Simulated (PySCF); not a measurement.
Gas-phase reaction: 2 SnH2Cl2 + SnH2 = SnCl2 + 2 SnH3Cl

Energies from PySCF (xtb for GFN2), thermal terms from the rigid-rotor harmonic-oscillator model, ideal gas at 1 bar. † marks an energy on the PBE0/def2-TZVP geometry and frequencies; other levels use their own. MP2 and CCSD(T) freeze the core. All species are closed-shell singlets. B3LYP is the form with VWN-RPA correlation. Sn: scalar-relativistic def2 core potential, no spin-orbit coupling. SnH2Cl2, SnH2, SnH3Cl: computed as isolated molecules; such fragments, hydroxides, amides, oligomers or adducts are transient or little studied in the gas. MP2 isn't extrapolated to the basis-set limit. CCSD(T) isn't extrapolated to the basis-set limit.

| level | ΔH°(298 K), kJ |
|---|---|
| B3LYP/def2-TZVP† | … |
| BLYP/def2-TZVP† | -129 |
| CCSD(T)/def2-TZVPP† | -111 |
| GFN2-xTB | -138 |
| HF/def2-TZVP† | … |
| MP2/def2-SVP† | -102 |
| PBE/def2-SVP | … |
| PBE/def2-TZVP† | -126 |
| PBE0/def2-TZVP | -119 |
| ωB97M-V/def2-TZVP† | -113 |
| ωB97X-V/def2-TZVP† | … |

Problem. Some entries are withheld; supply them.

Solution. 
- B3LYP/def2-TZVP†, ΔH°(298 K), kJ: -124
- HF/def2-TZVP†, ΔH°(298 K), kJ: -102
- PBE/def2-SVP, ΔH°(298 K), kJ: -123
- ωB97X-V/def2-TZVP†, ΔH°(298 K), kJ: -113
